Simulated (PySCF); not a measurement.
Gas-phase reaction: InCl₃.NH₃ ⇌ InCl + NH₃ + Cl₂

Method: PySCF energies plus ideal-gas RRHO corrections (1 bar). † marks an energy on the PBE0/def2-TZVP geometry and frequencies. MP2 freezes the core. All species are closed-shell singlets. In: scalar-relativistic def2 core potential, no spin-orbit coupling. Adducts (InCl₃.NH₃) have no counterpoise correction, and HF, PBE, BLYP, B3LYP and PBE0 lack dispersion. InCl₃.NH₃: computed as isolated molecules; such fragments, hydroxides, amides, oligomers or adducts are transient or little studied in the gas. MP2 isn't extrapolated to the basis-set limit.

```json
[
 {"level": "HF/def2-TZVP†", "ΔH°(298 K), kJ": "435"},
 {"level": "M06-2X/def2-TZVP†", "ΔH°(298 K), kJ": "[?]"},
 {"level": "MP2/def2-TZVPP†", "ΔH°(298 K), kJ": "439"},
 {"level": "PBE0/def2-SVP†", "ΔH°(298 K), kJ": "[?]"},
 {"level": "r2SCAN/def2-TZVP†", "ΔH°(298 K), kJ": "427"},
 {"level": "LDA/def2-TZVP†", "ΔH°(298 K), kJ": "[?]"},
 {"level": "ωB97X-V/def2-TZVP†", "ΔH°(298 K), kJ": "437"}
]
```

Question: Some entries are withheld; supply them.

Answer: 
- M06-2X/def2-TZVP†, ΔH°(298 K), kJ: 443
- PBE0/def2-SVP†, ΔH°(298 K), kJ: 447
- LDA/def2-TZVP†, ΔH°(298 K), kJ: 427
